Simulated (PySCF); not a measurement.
C4H7FO, SMILES OCC1(F)CC1.

Coordinates come from a TPSSh-D3(BJ)/def2-SVP optimisation. The values are those of a single conformer.

Computed with PBE/def2-TZVP (PySCF).

Isolated molecule, no solvent.

Computed frontier levels, gap, dipole moment and polarisability:
```json
{
 "highest_occupied_level": "-6.33 eV",
 "lowest_empty_level": "0.29 eV",
 "orbital_gap": "6.62 eV",
 "dipole_moment": "1.43 D",
 "quadrupole, principal values (traceless, Buckingham form, about the centre of nuclear charge)": "-5.95, 1.72, 4.23 D·Å",
 "mean_static_polarisability": "52.9 bohr³ (7.84 Å³)",
 "polarisability_principal_values": "48.6, 52.0, 58.2 bohr³"
}
```
